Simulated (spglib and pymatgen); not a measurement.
Film: TmNiGe3, Cmmm (No. 65), a = 4.0352 Å, b = 21.3961 Å, c = 4.0405 Å, α = β = γ = 90.00°.

Substrate: GaAs, F-43m (No. 216), a = b = c = 5.7502 Å, α = β = γ = 90.00°; face (001).

Task: How well do low-index faces of TmNiGe3 match GaAs (001)? Give a small common cell within about 3 % in length and 1 % in angle.

Result: Several could match; the one computed here: lattice matching after Zur and McGill, cells up to 250 Å², about 3 % in length and 1 % in angle, strain as put on the film; geometry alone, chemistry at the interface ignored.

```json
[
 {"film face": "(100)", "film meshes": "none", "substrate meshes": "–", "area (Å²)": "–", "side 1 (Å)": "–", "side 2 (Å)": "–", "angle (°)": "–", "strain 1 (%)": "–", "strain 2 (%)": "–"},
 {"film face": "(010)", "film meshes": "1", "substrate meshes": "1", "area (Å²)": "16.5", "side 1 (Å)": "4.07", "side 2 (Å)": "4.07", "angle (°)": "90.0", "strain 1 (%)": "+0.8", "strain 2 (%)": "+0.6"},
 {"film face": "(001)", "film meshes": "none", "substrate meshes": "–", "area (Å²)": "–", "side 1 (Å)": "–", "side 2 (Å)": "–", "angle (°)": "–", "strain 1 (%)": "–", "strain 2 (%)": "–"},
 {"film face": "(110)", "film meshes": "3", "substrate meshes": "8", "area (Å²)": "132.3", "side 1 (Å)": "4.07", "side 2 (Å)": "32.53", "angle (°)": "90.0", "strain 1 (%)": "+0.6", "strain 2 (%)": "-0.4"}
]
```

GaAs: Structure: Materials Project mp-2534, relaxed with DFT.

Structure: Materials Project mp-1079044, relaxed with DFT. (spglib and pymatgen; tolerance 0.01 Å.)
